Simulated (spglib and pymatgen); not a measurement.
```
Co3Ni
1.0
    4.94589     0.00000     0.00000
   -2.47294     4.28327     0.00000
    0.00000     0.00000     4.00013
Co Ni
6 2
Direct
  0.16501   0.33001   0.25000
  0.83499   0.66999   0.75000
  0.83499   0.16501   0.75000
  0.16501   0.83499   0.25000
  0.66999   0.83499   0.25000
  0.33001   0.16501   0.75000
  0.66667   0.33333   0.25000
  0.33333   0.66667   0.75000
```

Task: Compute the reciprocal basis b1, b2, b3 (a_i·b_j = 2π δ_ij).

Result: rows in 1/Å:
```
1.2704  0.7335  0.0000
0.0000  1.4669  0.0000
0.0000  0.0000  1.5707
```

Zone volume 2.927 Å⁻³.

Task: Reduce the Γ-centred 12×12×12 Monkhorst–Pack mesh by symmetry and time reversal: how many points are left?

Result: 133 of 1728.

Structure: Materials Project mp-1183837, relaxed with DFT. Worked out with spglib and pymatgen to 0.01 Å.
